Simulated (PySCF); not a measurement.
(1-fluorocyclopropyl)methanol (C4H7FO), SMILES OCC1(F)CC1.

The structure is a stationary point at TPSSh-D3(BJ)/def2-SVP. Other conformers were not sampled.

Two levels are set side by side: PBE/def2-TZVP (PySCF) and CAM-B3LYP/def2-TZVP (PySCF). Same geometry, gas phase. Differences are taken from unrounded values.

```
quantity                     CAM-B3LYP
---------------------------  ---------
orbital gap (eV)                 11.50
highest occupied level (eV)      -9.48
lowest empty level (eV)           2.02
dipole moment (D)                 1.64
mean polarisability (bohr³)       50.5
```

### Question
What does PBE give, and how far is it from CAM-B3LYP? (The exact figures need the calculation; the answer reports its results.)

### Answer

```csv
quantity,PBE,PBE minus CAM-B3LYP
orbital gap (eV),6.62,-4.87
highest occupied level (eV),-6.33,3.15
lowest empty level (eV),0.29,-1.72
dipole moment (D),1.43,-0.21
mean polarisability (bohr³),52.9,2.4
```

PBE's occupied levels lie high since its potential decays too fast outside the molecule; exact exchange lowers them and widens the gap. PBE's more diffuse valence density responds more strongly to a field. Differences between two approximate levels are no errors against the true value.

Rough cost on one machine, each run with all the roots and properties that it gave: CAM-B3LYP against PBE within a factor of 2.
